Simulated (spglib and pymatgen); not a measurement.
```
CELL_PARAMETERS angstrom
      7.47701     0.00000     0.00000
      0.00000     7.47701     0.00000
      0.00000     0.00000     4.57136
ATOMIC_POSITIONS crystal
  La 0.67817 0.17817 0.50000
  La 0.32183 0.82183 0.50000
  La 0.82183 0.67817 0.50000
  La 0.17817 0.32183 0.50000
  Sc 0.00000 0.00000 0.00000
  Sc 0.50000 0.50000 0.00000
  Si 0.11703 0.61703 0.00000
  Si 0.88297 0.38297 0.00000
  Si 0.38297 0.11703 0.00000
  Si 0.61703 0.88297 0.00000
```

### Question
Write the same structure as an XYZ file.

### Answer

```xyz
10
Lattice="7.4770 0.0000 0.0000 0.0000 7.4770 0.0000 0.0000 0.0000 4.5714" Properties=species:S:1:pos:R:3 pbc="T T T"
La     5.0707     1.3322     2.2857
La     2.4063     6.1448     2.2857
La     6.1448     5.0707     2.2857
La     1.3322     2.4063     2.2857
Sc     0.0000     0.0000     0.0000
Sc     3.7385     3.7385     0.0000
Si     0.8750     4.6135     0.0000
Si     6.6020     2.8635     0.0000
Si     2.8635     0.8750     0.0000
Si     4.6135     6.6020     0.0000
```

The structure is the DFT-relaxed one (GGA, GGA+U or r2SCAN) of Materials Project entry mp-1205647. By spglib and pymatgen, symprec 0.01 Å.
